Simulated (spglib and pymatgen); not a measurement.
LaCePt2: one structure

```
CELL_PARAMETERS angstrom
      4.47455     0.00000     0.00000
      0.00000     1.97890     5.58151
      0.00000    -1.97890     5.58151
ATOMIC_POSITIONS crystal
  La 0.50000 0.86371 0.86371
  Ce 0.00000 0.13353 0.13353
  Pt 0.00000 0.40841 0.40841
  Pt 0.50000 0.59434 0.59434
```

Convert this structure to an XYZ file.


```xyz
4
Lattice="4.4745 0.0000 0.0000 0.0000 1.9789 5.5815 0.0000 -1.9789 5.5815" Properties=species:S:1:pos:R:3 pbc="T T T"
La     2.2373     0.0000     9.6416
Ce     0.0000     0.0000     1.4906
Pt     0.0000     0.0000     4.5591
Pt     2.2373     0.0000     6.6346
```

The structure is the DFT-relaxed one (GGA, GGA+U or r2SCAN) of Materials Project entry mp-1222938. (spglib and pymatgen; tolerance 0.01 Å.)
